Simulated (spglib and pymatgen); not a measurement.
**Cu₂AgPS₄ in Pmn2₁**

Space group Pmn2₁ (No. 31); a = 7.662 Å, b = 6.322 Å, c = 6.205 Å, α = β = γ = 90.00°

```json
[
 {"atom": "Cu", "site": "4b", "symmetry": "1", "x": "0.2474", "y": "0.1852", "z": "0.0097"},
 {"atom": "Ag", "site": "2a", "symmetry": "m..", "x": "0.0000", "y": "0.3528", "z": "0.5046"},
 {"atom": "P", "site": "2a", "symmetry": "m..", "x": "0.0000", "y": "0.6875", "z": "0.0006"},
 {"atom": "S", "site": "4b", "symmetry": "1", "x": "0.2787", "y": "0.1600", "z": "0.3781"},
 {"atom": "S", "site": "2a", "symmetry": "m..", "x": "0.0000", "y": "0.7197", "z": "0.3365"},
 {"atom": "S", "site": "2a", "symmetry": "m..", "x": "0.0000", "y": "0.3682", "z": "0.9112"}
]
```

In the conventional cell, repeated periodically, the Cu atom at (0.2474, 0.1852, 0.0097) of the first cell is removed; no atom relaxes.

Which space group has the crystal after this change?

Triclinic, point group 1 (order 1, from 4), Pearson symbol aP15. Sites in one of the equivalent settings:

Space group P1 (No. 1); a = 6.205 Å, b = 6.322 Å, c = 7.662 Å, α = 90.00°, β = 90.00°, γ = 90.00°

| atom | site | symmetry | x | y | z |
|---|---|---|---|---|---|
| Cu | 1a | 1 | 0.4903 | 0.1852 | 0.7474 |
| Cu | 1a | 1 | 0.9903 | 0.8148 | 0.2474 |
| Cu | 1a | 1 | 0.4903 | 0.1852 | 0.2526 |
| Ag | 1a | 1 | 0.9954 | 0.3528 | 0.5000 |
| Ag | 1a | 1 | 0.4954 | 0.6472 | 0.0000 |
| P | 1a | 1 | 0.4994 | 0.6875 | 0.5000 |
| P | 1a | 1 | 0.9994 | 0.3125 | 0.0000 |
| S | 1a | 1 | 0.6219 | 0.8400 | 0.7213 |
| S | 1a | 1 | 0.1219 | 0.1600 | 0.7787 |
| S | 1a | 1 | 0.6219 | 0.8400 | 0.2787 |
| S | 1a | 1 | 0.1219 | 0.1600 | 0.2213 |
| S | 1a | 1 | 0.1635 | 0.7197 | 0.5000 |
| S | 1a | 1 | 0.6635 | 0.2803 | 0.0000 |
| S | 1a | 1 | 0.5888 | 0.3682 | 0.5000 |
| S | 1a | 1 | 0.0888 | 0.6318 | 0.0000 |

Structure: Materials Project mp-1105189, relaxed with DFT. Analysis: spglib and pymatgen, 0.01 Å.
